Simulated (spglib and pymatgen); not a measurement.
Total pair distribution g(r) of the ideal crystal, all pairs weighted alike, broadened by a Gaussian of σ = 0.08 Å:

```
r (Å) | g(r)
      3.0 |  0.00
      3.1 |  0.01
      3.2 | # 0.32
      3.3 | ############# 3.53
      3.4 | ############################## 8.45
      3.5 | ####################### 6.51
      3.6 | ############# 3.62
      3.7 | ### 0.82
      3.8 |  0.04
      3.9 |  0.00
      4.0 |  0.00
      4.1 |  0.00
      4.2 |  0.00
      4.3 |  0.00
      4.4 |  0.09
      4.5 | ## 0.67
      4.6 | #### 1.06
      4.7 | # 0.35
      4.8 |  0.05
      4.9 | # 0.40
      5.0 | ###### 1.62
      5.1 | ##### 1.36
      5.2 | # 0.24
      5.3 |  0.01
      5.4 |  0.00
      5.5 |  0.00
      5.6 |  0.11
      5.7 | #### 1.19
      5.8 | ########## 2.75
      5.9 | ###### 1.69
      6.0 | ########### 3.08
```

Problem. Which structure gives this pair distribution?
A) YbO, Fm-3m (No. 225), a = b = c = 4.7491 Å, α = β = γ = 90.00°
B) YbZn, Pm-3m (No. 221), a = b = c = 3.6118 Å, α = β = γ = 90.00°
C) YbPd, Pm-3m (No. 221), a = b = c = 3.4528 Å, α = β = γ = 90.00°
D) YbPb, P4/mmm (No. 123), a = b = 3.5649 Å, c = 4.5820 Å, α = β = γ = 90.00°

Solution. D, YbPb, P4/mmm (No. 123), a = b = 3.5649 Å, c = 4.5820 Å, α = β = γ = 90.00°

Other candidates: YbZn, DFT-relaxed, Materials Project mp-1703; YbO, DFT-relaxed, Materials Project mp-1216; YbPd, DFT-relaxed, Materials Project mp-2547.

Structure: Materials Project mp-2673, relaxed with DFT. (spglib and pymatgen; tolerance 0.01 Å.)
